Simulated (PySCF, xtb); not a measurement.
C₂H₅BFNO, SMILES NB1OC[C@@H]1F. One conformer was computed; it need not be the lowest.

Harmonic wavenumbers (cm⁻¹) from GFN2-xTB (xtb) at its own minimum, in rising order: 147, 175, 282, 400, 485, 525, 555, 612, 745, 828, 908, 1025, 1049, 1090, 1116, 1133, 1148, 1251, 1296, 1432, 1459, 1532, 2936, 2960, 2972, 3503, 3552.

Q: What does B3LYP-D3(BJ)/def2-SVP in PySCF give at its own minimum? (An estimate is asked for; the answer gives what the named calculation found.)

A: 123, 181, 312, 414, 421, 528, 613, 637, 785, 860, 894, 994, 1045, 1132, 1161, 1184, 1202, 1318, 1394, 1458, 1499, 1619, 3038, 3065, 3107, 3601, 3708. Paired by order, the mean absolute difference is 54 cm⁻¹ and the zero-point energies are 50.2 and 51.9 kcal/mol.
